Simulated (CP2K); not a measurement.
CP2K 2026.2, DFT, PBE, Gaussian and plane waves, DZVP-MOLOPT bases, GTH-PBE potentials: H4NF, atoms displaced (from the phase in space group 186, mp-23794) (H8N2F2), 12 atoms. Basis and mesh were picked for this test and aren't claimed converged.

```json
{
 "cell": "4.41, 4.41, 7.14 Å; 90, 90, 120°",
 "distance_to_the_nearest_atom": "0.95 to 1.62 Å",
 "task": "scf",
 "basis": "H=DZVP-MOLOPT-SR-GTH-q1 N=DZVP-MOLOPT-SR-GTH-q5 F=DZVP-MOLOPT-SR-GTH-q7",
 "GLOBAL/RUN_TYPE": "ENERGY_FORCE",
 "GLOBAL/PRINT_LEVEL": "LOW",
 "QS/METHOD": "GPW",
 "QS/EPS_DEFAULT": "1e-12",
 "MGRID/CUTOFF": "500 Ry",
 "SCF/SCF_GUESS": "ATOMIC",
 "SCF/EPS_SCF": "1e-06",
 "SCF/MAX_SCF": "150",
 "SCF/DIAGONALIZATION/ALGORITHM": "STANDARD",
 "SCF/MIXING/METHOD": "BROYDEN_MIXING",
 "SCF/MIXING/ALPHA": "0.4",
 "SCF/MIXING/NBUFFER": "8",
 "SCF/ADDED_MOS": "6",
 "SCF/SMEAR/METHOD": "FERMI_DIRAC",
 "SCF/SMEAR/ELECTRONIC_TEMPERATURE": "[K] 300",
 "KPOINTS/SCHEME": "MONKHORST-PACK 6 6 4",
 "KPOINTS/GAMMA_CENTERED": "T",
 "GLOBAL/PREFERRED_DIAG_LIBRARY": "ELPA (default)",
 "SCF/MIXING/BETA": "0.5 (default)",
 "MGRID/NGRIDS": "4 (default)",
 "basis_functions": "92"
}
```

```xyz
12
Lattice="4.4077 0.0000 0.0000 -2.2038 3.8172 0.0000 0.0000 0.0000 7.1363" Properties=species:S:1:pos:R:3 pbc="T T T"
H      2.1163     0.2444     6.5393
H      0.8318     2.0289     2.9797
H      3.0773     1.7238     6.5507
H      0.0750     3.5031     3.0057
H      1.3053     1.7233     6.5507
H     -0.8912     2.0504     2.9985
H     -0.0316     2.5917     1.6393
H      2.1939     1.3021     5.2836
N     -0.0118     2.5490     2.6387
N      2.2173     1.3243     6.2284
F     -0.0067     2.5263     0.0228
F      2.2222     1.3147     3.5834
```

Differences are taken against the run with MGRID/REL_CUTOFF = 60 Ry; no run here is proven converged. Single runs; times are not shown.

Settings tried, all else as in the reference:
- MGRID/REL_CUTOFF = 50 Ry
- MGRID/REL_CUTOFF = 30 Ry
- MGRID/REL_CUTOFF = 20 Ry

### Question
Which settings reproduce the reference to 1.0 meV/atom in energy, 10 meV/Å in forces (largest component)?

### Answer
Within it: MGRID/REL_CUTOFF = 50 Ry; MGRID/REL_CUTOFF = 30 Ry. Outside: MGRID/REL_CUTOFF = 20 Ry.

```csv
setting,energy against the reference,difference in forces (largest component)
MGRID/REL_CUTOFF = 50 Ry,under 0.001 meV/atom,0.0017 meV/Å
MGRID/REL_CUTOFF = 30 Ry,−0.063 meV/atom,7.3 meV/Å
MGRID/REL_CUTOFF = 20 Ry,−7.1 meV/atom,550 meV/Å
```

Total energies are compared; such shifts often cancel in part in energy differences. The tolerance is a choice made for this comparison.
